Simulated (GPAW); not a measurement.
# 1 ML V on Mo(001), 2 substrate layers: a ladder in all numerical settings together

Two starts of 1 ML V on Mo(001), 2 substrate layers are run at each rung of all numerical settings together. Which rung is enough?

Main program and level: GPAW 26.7.0; RPBE; plane waves with GPAW's PAW setups, scalar-relativistic.

Report form: the programs' logs are mostly left out.

## 1. The starting structure

The cell holds 3 atoms: 2 Mo and 1 V. Cell: a = 3.147 Å, b = 3.147 Å, c = 17.107 Å, α = 90.0°, β = 90.0°, γ = 90.0°. pseudomorphic film on the substrate's lattice, hard-sphere layer spacings, unrelaxed, 14 A of vacuum. Vacuum lies along c.

## 2. Rung 1 (280 eV, mesh 4×4×1), start ferro +++

Several settings change at once from rung to rung, from a quick look to a careful run; the headings and inputs name them.

order1.py

```python
import json
import numpy as np
from ase import Atoms
from ase.parallel import paropen, parprint
from gpaw import GPAW

atoms = Atoms(['Mo', 'Mo', 'V'],
    cell=[[3.14683, 0.0, 0.0],
         [0.0, 3.14683, 0.0],
         [0.0, 0.0, 17.107322]],
    scaled_positions=[[0.0, 0.0, 0.409182],
         [0.5, 0.5, 0.501155],
         [0.0, 0.0, 0.590818]],
    pbc=True,
    magmoms=[1.0, 1.0, 1.5])
atoms.calc = GPAW(mode={'name': 'pw', 'ecut': 280},
    xc='RPBE',
    kpts={'size': (4, 4, 1), 'gamma': True},
    occupations={'name': 'fermi-dirac', 'width': 0.2},
    convergence={'density': 1e-05, 'energy': 1e-05},
    maxiter=200,
    symmetry={'tolerance': 1e-4},
    txt='order1.txt')
e = atoms.get_potential_energy(force_consistent=True)
res = {'free_energy': e, 'energy_sigma0': atoms.get_potential_energy(), 'fermi_energy': atoms.calc.get_fermi_level()}
res['moments'] = atoms.get_magnetic_moments().tolist()
res['total'] = atoms.get_magnetic_moment()
parprint('site moments (muB):', np.round(res['moments'], 3))
parprint(f"total moment: {res['total']:.3f} muB")
parprint(f'free energy: {e:.6f} eV')
atoms.calc.write('order1.gpw')
with paropen('results.json', 'w') as f:
    json.dump(res, f)
```

Run with:

```console
$ OMP_NUM_THREADS=1 python3 order1.py > order1.log
```

Wall time 21 s (1 MPI rank of AMD EPYC 9R14 (Zen 4), shared host); peak memory 0.18 GiB.

Spin moment in the augmentation sphere by atom:

```csv
atom,spin moment in the augmentation sphere (μB)
Mo1,0.04
Mo2,-0.33
V3,1.45
```

Read from the output:

| Property | Result |
| --- | --- |
| magnetization | 1.444 μB |
| final state | ferrimagnetic |

The moments seeded on 1 Mo atom fell under 0.15 μB. On 1 Mo atom the moment turned against its typed sign.

After 25 cycles the largest moment stands at 1.45 μB.

## 3. Rung 1 (280 eV, mesh 2×4×1), start antiferro q=(1/2,1/2,0) +-+-+-

The second start gives the energy difference between the two end states, the quantity that is followed up the ladder. Its q is in fractions of the reciprocal vectors of the first run's cell.

order2.py

```python
import json
import numpy as np
from ase import Atoms
from ase.parallel import paropen, parprint
from gpaw import GPAW

atoms = Atoms(['Mo', 'Mo', 'Mo', 'Mo', 'V', 'V'],
    cell=[[6.29366, 0.0, 0.0],
         [3.14683, 3.14683, 0.0],
         [0.0, 0.0, 17.107322]],
    scaled_positions=[[0.0, 0.0, 0.409182],
         [0.5, 0.0, 0.409182],
         [0.0, 0.5, 0.501155],
         [0.5, 0.5, 0.501155],
         [0.0, 0.0, 0.590818],
         [0.5, 0.0, 0.590818]],
    pbc=True,
    magmoms=[1.0, -1.0, 1.0, -1.0, 1.5, -1.5])
atoms.calc = GPAW(mode={'name': 'pw', 'ecut': 280},
    xc='RPBE',
    kpts={'size': (2, 4, 1), 'gamma': True},
    occupations={'name': 'fermi-dirac', 'width': 0.2},
    convergence={'density': 1e-05, 'energy': 1e-05},
    maxiter=200,
    symmetry={'tolerance': 1e-4},
    txt='order2.txt')
e = atoms.get_potential_energy(force_consistent=True)
res = {'free_energy': e, 'energy_sigma0': atoms.get_potential_energy(), 'fermi_energy': atoms.calc.get_fermi_level()}
res['moments'] = atoms.get_magnetic_moments().tolist()
res['total'] = atoms.get_magnetic_moment()
parprint('site moments (muB):', np.round(res['moments'], 3))
parprint(f"total moment: {res['total']:.3f} muB")
parprint(f'free energy: {e:.6f} eV')
atoms.calc.write('order2.gpw')
with paropen('results.json', 'w') as f:
    json.dump(res, f)
```

Run with:

```console
$ OMP_NUM_THREADS=1 python3 order2.py > order2.log
```

Elapsed: 1.7 min, on 1 MPI rank; peak memory 0.27 GiB.

Spin moment in the augmentation sphere by atom:

```csv
atom,spin moment in the augmentation sphere (μB)
Mo1,0.16
Mo2,-0.16
Mo3,0.00
Mo4,0.00
V5,1.28
V6,-1.28
```

Read from the output:

```yaml
magnetization: 0 μB
final_state: antiferromagnetic
```

The moments seeded on 2 Mo atoms fell under 0.15 μB.

This start lies +18.2 meV a seeded atom from the first; its largest moment is 1.28 μB.

## 4. Rung 2 (380 eV, mesh 6×6×1), start ferro +++

order1.py is the script of step 2 with these lines changed:

```diff
@@ -15,6 +15,6 @@
     magmoms=[1.0, 1.0, 1.5])
-atoms.calc = GPAW(mode={'name': 'pw', 'ecut': 280},
+atoms.calc = GPAW(mode={'name': 'pw', 'ecut': 380},
     xc='RPBE',
-    kpts={'size': (4, 4, 1), 'gamma': True},
-    occupations={'name': 'fermi-dirac', 'width': 0.2},
+    kpts={'size': (6, 6, 1), 'gamma': True},
+    occupations={'name': 'fermi-dirac', 'width': 0.15},
     convergence={'density': 1e-05, 'energy': 1e-05},
```

Run with:

```console
$ OMP_NUM_THREADS=1 python3 order1.py > order1.log
```

It took 38 s on 1 MPI rank; peak memory 0.21 GiB.

Numbers from this step:

```
magnetization  : 1.587 μB
final state    : ferrimagnetic
largest moment : 1.559 μB
```

The moments seeded on 1 Mo atom fell under 0.15 μB. On 1 Mo atom the moment turned against its typed sign.

The largest moment moves by +0.11 μB from rung 1, at 1.8 times its CPU time.

## 5. Rung 2 (380 eV, mesh 3×6×1), start antiferro q=(1/2,1/2,0) +-+-+-

order2.py is the script of step 3 with these lines changed:

```diff
@@ -18,6 +18,6 @@
     magmoms=[1.0, -1.0, 1.0, -1.0, 1.5, -1.5])
-atoms.calc = GPAW(mode={'name': 'pw', 'ecut': 280},
+atoms.calc = GPAW(mode={'name': 'pw', 'ecut': 380},
     xc='RPBE',
-    kpts={'size': (2, 4, 1), 'gamma': True},
-    occupations={'name': 'fermi-dirac', 'width': 0.2},
+    kpts={'size': (3, 6, 1), 'gamma': True},
+    occupations={'name': 'fermi-dirac', 'width': 0.15},
     convergence={'density': 1e-05, 'energy': 1e-05},
```

Run with:

```console
$ OMP_NUM_THREADS=1 python3 order2.py > order2.log
```

Wall time 4.3 min (1 MPI rank); peak memory 0.39 GiB.

Numbers from this step:

* magnetization: 0 μB
* final state: antiferromagnetic
* largest moment: 1.306 μB

The moments seeded on 2 Mo atoms fell under 0.15 μB.

This start lies +27.9 meV a seeded atom from the first, a change of +9.7 meV since rung 1; its largest moment is 1.31 μB.

## 6. Rung 3 (500 eV, mesh 8×8×1), start ferro +++

order1.py is the script of step 4 with these lines changed:

```diff
@@ -15,6 +15,6 @@
     magmoms=[1.0, 1.0, 1.5])
-atoms.calc = GPAW(mode={'name': 'pw', 'ecut': 380},
+atoms.calc = GPAW(mode={'name': 'pw', 'ecut': 500},
     xc='RPBE',
-    kpts={'size': (6, 6, 1), 'gamma': True},
-    occupations={'name': 'fermi-dirac', 'width': 0.15},
+    kpts={'size': (8, 8, 1), 'gamma': True},
+    occupations={'name': 'fermi-dirac', 'width': 0.1},
     convergence={'density': 1e-05, 'energy': 1e-05},
```

Run with:

```console
$ OMP_NUM_THREADS=1 python3 order1.py > order1.log
```

Wall time 98 s (1 MPI rank); peak memory 0.29 GiB.

Numbers from this step:

* magnetization: 1.534 μB
* final state: ferrimagnetic
* largest moment: 1.548 μB

The moments seeded on 1 Mo atom fell under 0.15 μB. On 1 Mo atom the moment turned against its typed sign.

The largest moment moves by -0.01 μB from rung 2, at 2.6 times its CPU time.

## 7. Rung 3 (500 eV, mesh 4×8×1), start antiferro q=(1/2,1/2,0) +-+-+-

order2.py is the script of step 5 with these lines changed:

```diff
@@ -18,6 +18,6 @@
     magmoms=[1.0, -1.0, 1.0, -1.0, 1.5, -1.5])
-atoms.calc = GPAW(mode={'name': 'pw', 'ecut': 380},
+atoms.calc = GPAW(mode={'name': 'pw', 'ecut': 500},
     xc='RPBE',
-    kpts={'size': (3, 6, 1), 'gamma': True},
-    occupations={'name': 'fermi-dirac', 'width': 0.15},
+    kpts={'size': (4, 8, 1), 'gamma': True},
+    occupations={'name': 'fermi-dirac', 'width': 0.1},
     convergence={'density': 1e-05, 'energy': 1e-05},
```

Run with:

```console
$ OMP_NUM_THREADS=1 python3 order2.py > order2.log
```

Elapsed: 12 min, on 1 MPI rank; peak memory 0.66 GiB.

Numbers from this step:

- magnetization: 0 μB
- final state: antiferromagnetic
- largest moment: 1.323 μB

The moments seeded on 2 Mo atoms fell under 0.15 μB.

This start lies +30.4 meV a seeded atom from the first, a change of +2.5 meV since rung 2; its largest moment is 1.32 μB.

## 8. Rung 4 (700 eV, mesh 10×10×1), start ferro +++

order1.py is the script of step 6 with these lines changed:

```diff
@@ -15,6 +15,6 @@
     magmoms=[1.0, 1.0, 1.5])
-atoms.calc = GPAW(mode={'name': 'pw', 'ecut': 500},
+atoms.calc = GPAW(mode={'name': 'pw', 'ecut': 700},
     xc='RPBE',
-    kpts={'size': (8, 8, 1), 'gamma': True},
-    occupations={'name': 'fermi-dirac', 'width': 0.1},
+    kpts={'size': (10, 10, 1), 'gamma': True},
+    occupations={'name': 'fermi-dirac', 'width': 0.05},
     convergence={'density': 1e-05, 'energy': 1e-05},
```

Run with:

```console
$ OMP_NUM_THREADS=1 python3 order1.py > order1.log
```

Run time: 3.1 min. Hardware: 1 MPI rank; peak memory 0.44 GiB.

This step gave:

| Property | Result |
| --- | --- |
| magnetization | 1.573 μB |
| final state | ferrimagnetic |
| largest moment | 1.543 μB |

The moments seeded on 1 Mo atom fell under 0.15 μB. On 1 Mo atom the moment turned against its typed sign.

The largest moment moves by -0.01 μB from rung 3, at 1.9 times its CPU time.

## 9. Rung 4 (700 eV, mesh 5×10×1), start antiferro q=(1/2,1/2,0) +-+-+-

order2.py is the script of step 7 with these lines changed:

```diff
@@ -18,6 +18,6 @@
     magmoms=[1.0, -1.0, 1.0, -1.0, 1.5, -1.5])
-atoms.calc = GPAW(mode={'name': 'pw', 'ecut': 500},
+atoms.calc = GPAW(mode={'name': 'pw', 'ecut': 700},
     xc='RPBE',
-    kpts={'size': (4, 8, 1), 'gamma': True},
-    occupations={'name': 'fermi-dirac', 'width': 0.1},
+    kpts={'size': (5, 10, 1), 'gamma': True},
+    occupations={'name': 'fermi-dirac', 'width': 0.05},
     convergence={'density': 1e-05, 'energy': 1e-05},
```

Run with:

```console
$ OMP_NUM_THREADS=1 python3 order2.py > order2.log
```

Wall time 21 min (1 MPI rank); peak memory 1.2 GiB.

Read from the output:

```yaml
magnetization: 0 μB
final_state: antiferromagnetic
largest_moment: 1.345 μB
```

The moments seeded on 2 Mo atoms fell under 0.15 μB.

This start lies +35.5 meV a seeded atom from the first, a change of +5.1 meV since rung 3; its largest moment is 1.34 μB.

## 10. An attempt with other settings

A slip in the input shows what the program catches and what it lets pass.

run.py

```python
import json
import numpy as np
from ase import Atoms
from ase.parallel import paropen, parprint
from gpaw import GPAW

atoms = Atoms(['Mo', 'Mo', 'V'],
    cell=[[3.14683, 0.0, 0.0],
         [0.0, 3.14683, 0.0],
         [0.0, 0.0, 17.107322]],
    scaled_positions=[[0.0, 0.0, 0.409182],
         [0.5, 0.5, 0.501155],
         [0.0, 0.0, 0.590818]],
    pbc=True,
    magmoms=[1.0, 1.0, 1.5])
atoms.calc = GPAW(mode={'name': 'pw', 'ecut': 550},
    xc='RPBE',
    kpts={'size': (10, 10, 1), 'gamma': True},
    occupation={'name': 'fermi-dirac', 'width': 0.05},
    convergence={'density': 1e-05, 'energy': 1e-05},
    maxiter=60,
    symmetry={'tolerance': 1e-4},
    txt='run.txt')
e = atoms.get_potential_energy(force_consistent=True)
res = {'free_energy': e, 'energy_sigma0': atoms.get_potential_energy(), 'fermi_energy': atoms.calc.get_fermi_level()}
res['moments'] = atoms.get_magnetic_moments().tolist()
res['total'] = atoms.get_magnetic_moment()
parprint('site moments (muB):', np.round(res['moments'], 3))
parprint(f"total moment: {res['total']:.3f} muB")
parprint(f'free energy: {e:.6f} eV')
atoms.calc.write('run.gpw')
with paropen('results.json', 'w') as f:
    json.dump(res, f)
```

Run with:

```console
$ OMP_NUM_THREADS=1 python3 run.py > run.log
```

Elapsed: 1.4 s, on 1 MPI rank; peak memory 0.1 GiB.

The run ended with an error.

The program's message: “TypeError: GPAW() got an unexpected keyword argument 'occupation'”

A key was misspelt on purpose.

The name must match the manual letter for letter.

## 11. The rungs together

Ladder, by row:

```csv
rung,cutoff (eV),mesh,smearing (eV),state from the first start,state from the second start,second less first (meV a seeded atom),"moment, first (μB)","moment, second (μB)",CPU time (s)
1,280,4x4x1,0.2,ferrimagnetic,antiferromagnetic,18.24,1.45,1.282,124.9
2,380,6x6x1,0.15,ferrimagnetic,antiferromagnetic,27.91,1.559,1.306,296.4
3,500,8x8x1,0.1,ferrimagnetic,antiferromagnetic,30.41,1.548,1.323,805.5
4,700,10x10x1,0.05,ferrimagnetic,antiferromagnetic,35.47,1.543,1.345,1445
```

## 12. Outcome

| Property | Result |
| --- | --- |
| range of the moment in the table, first start | 1.45 to 1.56 μB |
| range of CPU time | 2.1 min to 24 min |
| range of the energy difference | 18.2 to 35.5 meV a seeded atom |

**Reading.** Only the last rung can serve as the reference, and the rung before it is still 5.1 meV away, so convergence is not shown. The first start ends lower on every rung of the table; whether functional and cell give the true order is another question.

[Logs and program files are shortened in this print: banners, set-up blocks, solver, clock and traceback lines can be left out without a mark of their own.]

[Logs are printed without paths, hosts, clocks, repeated set-up lines and the standing remarks that a program may print on its own settings, such as how far it seeks lower states.]

[Hosts, paths, dates, database ids (printed as entryN), source tags and the programs' standing remarks are cut or masked in the printed files.]

[Where a cell is said to come from a database of computed structures, the database is the Materials Project.]
